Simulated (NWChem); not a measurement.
Molecule: C$_{2}$H$_{2}$O$_{3}$S; SMILES O=S(=O)(C#C)O

```xyz
8

C      0.0132    -2.5287     0.0207
C     -0.0066    -1.3191    -0.0015
S     -0.0780     0.3967    -0.1135
O      0.8034     0.8095    -1.1823
O     -1.4560     0.7939    -0.0323
O      0.6057     0.8204     1.2815
H      0.0301    -3.6048     0.0442
H      1.5534     0.9542     1.1204
```
Atoms are numbered in this order, from 1.

Program: NWChem. Pople sets run with spherical d functions. STO-3G and 3-21G are far too small for this property and stand as cheap habits. Structure relaxed at the PBE0/def2-SVP level. Vertical excitations in the gas phase; the lowest state need not have the same character in each row.

```
level               basis functions  lowest excitation, singlet (eV)  oscillator strength of that lowest state  orbital gap (eV)
------------------  ---------------  -------------------------------  ----------------------------------------  ----------------
PBE0/3-21G, TDA                  62                             6.26                                     0.000              8.02
PBE0/6-31G*, TDA                 92                             6.02                                     0.000              8.04
PBE0/def2-SVP, TDA               98                             5.97                                     0.000              7.95
```
